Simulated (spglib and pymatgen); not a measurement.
**Nd3(P3Pd10)2 structure problem**

An unreduced description of a crystal follows.

```
CELL_PARAMETERS angstrom
      6.14304    12.28609     6.14304
     12.28609    12.28609    12.28609
      6.14304    -6.14304     0.00000
ATOMIC_POSITIONS crystal
  Nd 0.16863 0.62726 0.15811
  Nd 0.16863 0.37726 0.15811
  Nd 0.16863 0.12726 0.15811
  P  0.11795 0.16527 0.63277
  P  0.69397 0.11459 0.68345
  P  0.21931 0.58925 0.68345
  P  0.69397 0.11459 0.15811
  P  0.64329 0.63993 0.15811
  P  0.64329 0.63993 0.63277
  Pd 0.16863 0.99120 0.15811
  Pd 0.25711 0.44696 0.70235
  Pd 0.51563 0.03026 0.15811
  Pd 0.71287 0.21908 0.15811
  Pd 0.08015 0.30756 0.61387
  Pd 0.20963 0.68326 0.50511
  Pd 0.82163 0.72426 0.81111
  Pd 0.16863 0.76332 0.15811
  Pd 0.47463 0.72426 0.81111
  Pd 0.71287 0.21908 0.70235
  Pd 0.86263 0.03026 0.50511
  Pd 0.12763 0.07126 0.46411
  Pd 0.16863 0.37726 0.81111
  Pd 0.82163 0.72426 0.15811
  Pd 0.20963 0.68326 0.85211
  Pd 0.16863 0.37726 0.50511
  Pd 0.62439 0.53544 0.61387
  Pd 0.12763 0.07126 0.81111
  Pd 0.51563 0.03026 0.50511
  Pd 0.62439 0.53544 0.15811
```

Problem. Find the space group, the conventional cell and the occupied Wyckoff positions.

Solution. Cubic, point group m-3m, Pearson symbol cF116; the primitive cell holds 29 atoms. Sites, in one of the equivalent choices of origin:

Space group Fm-3m (No. 225); a = b = c = 12.286 Å, α = β = γ = 90.00°

| atom | site | symmetry | x | y | z |
|---|---|---|---|---|---|
| Nd | 8c | -43m | 0.2500 | 0.2500 | 0.2500 |
| Nd | 4a | m-3m | 0.0000 | 0.0000 | 0.0000 |
| P | 24e | 4m.m | 0.0000 | 0.0000 | 0.2627 |
| Pd | 32f | .3m | 0.3861 | 0.3861 | 0.3861 |
| Pd | 48h | m.m2 | 0.0000 | 0.1735 | 0.1735 |

Coordinates from mp-1209966 of the Materials Project (computed, not measured). Worked out with spglib and pymatgen to 0.01 Å.
